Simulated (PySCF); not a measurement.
C₄H₅BO₂, SMILES C=CB1OCC1=O. Atoms are numbered in the order given.

```xyz
12

C     -0.5176     2.5566     0.0000
C      0.6076     1.8016     0.0000
B      0.4807     0.2707     0.0000
O      1.4693    -0.6959     0.0000
C      0.5553    -1.8463     0.0000
C     -0.6743    -0.8821     0.0000
O     -1.8674    -1.0836     0.0000
H     -1.5150     2.0831     0.0000
H     -0.4971     3.6600     0.0000
H      1.5928     2.3024     0.0000
H      0.6872    -2.4711    -0.9096
H      0.6872    -2.4711     0.9096
```
Charge 0, spin multiplicity 1.

Coordinates come from a PBE-D3(BJ)/def2-SVP optimisation. The structure was generated by enumeration, and PubChem lists no compound with its InChIKey, so it may never have been made. The values are those of a single conformer.

All values below come from TDA-PBE/def2-SVPD (PySCF).

Vertical excitations. The molecule is in vacuum. State labels are in the subgroup Cs.

| state | symmetry | energy (eV) | λ (nm) | f | main pairs |
|---|---|---|---|---|---|
| S1 | A" | 2.41 | 515 | 0.000 | HOMO→LUMO 99 % |
| S2 | A" | 3.82 | 325 | 0.000 | HOMO→LUMO+1 99 % |
| S3 | A' | 4.51 | 275 | 0.094 | HOMO−1→LUMO 81 %, HOMO−1→LUMO+1 16 % |
| S4 | A" | 5.14 | 241 | 0.000 | HOMO−3→LUMO 96 % |
| S5 | A" | 5.45 | 227 | 0.000 | HOMO−4→LUMO 95 % |
| S6 | A' | 5.49 | 226 | 0.003 | HOMO−2→LUMO 85 % |
| S7 | A' | 5.69 | 218 | 0.016 | HOMO→LUMO+2 94 % |
| S8 | A' | 5.87 | 211 | 0.010 | HOMO→LUMO+3 96 % |
| S9 | A' | 6.18 | 200 | 0.048 | HOMO→LUMO+4 99 % |
| S10 | A' | 6.35 | 195 | 0.220 | HOMO−2→LUMO+1 54 %, HOMO−1→LUMO+1 34 % |
| T1 | A" | 1.89 | 657 | 0 | HOMO→LUMO 99 % |
| T2 | A' | 3.44 | 361 | 0 | HOMO−1→LUMO 92 % |
| T3 | A" | 3.58 | 346 | 0 | HOMO→LUMO+1 99 % |
| T4 | A' | 4.52 | 274 | 0 | HOMO−2→LUMO 74 %, HOMO−1→LUMO+1 21 % |
Triplets are in the Tamm–Dancoff approximation.
